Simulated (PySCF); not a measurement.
Gas-phase reaction: GeCl4 + 3 GeH2F2 → 2 GeH2Cl2 + 2 GeHF3

Method: PySCF energies plus ideal-gas RRHO corrections (1 bar). † marks an energy on the PBE0/def2-TZVP geometry and frequencies. MP2 and CCSD(T) freeze the core. All species are closed-shell singlets. B3LYP is the form with VWN-RPA correlation. Ge: all electrons, no relativistic terms. GeH2F2, GeHF3: computed as isolated molecules; such fragments, hydroxides, amides, oligomers or adducts are transient or little studied in the gas. MP2 isn't extrapolated to the basis-set limit; its ΔH°(298 K) is -20.4 kJ in def2-SVP and -24.8 kJ in def2-TZVPP. CCSD(T) isn't extrapolated to the basis-set limit; its ΔH°(298 K) is -20.6 kJ in def2-SVP and -28.2 kJ in def2-TZVPP. The harmonic model lacks anharmonicity and excited electronic states, which grow with temperature; levels with a mode under 35 cm⁻¹ are left out.

```csv
level,"ΔE electronic, kJ","ΔH°(298 K), kJ","ΔS°(298 K), J/K","ΔG°(600 K), kJ"
B3LYP/def2-TZVP†,-25,-25,10,-31
BLYP/def2-TZVP†,-22,-21,10,-27
CCSD(T)/def2-TZVPP†,-28,-28,10,-34
HF/def2-TZVP†,-37,-37,10,-43
M06-2X/def2-TZVP†,-27,-27,10,-33
MP2/def2-SVP†,-21,-20,10,-26
PBE0/def2-QZVP†,-29,-29,10,-35
PBE0/def2-SVP†,-23,-23,10,-29
r2SCAN/def2-TZVP†,-27,-27,10,-33
LDA/def2-TZVP†,-25,-25,10,-31
ωB97M-V/def2-TZVP†,-24,-24,10,-30
```
ΔH° is lowest at HF/def2-TZVP† and highest at MP2/def2-SVP†. No reference value is set beside these.
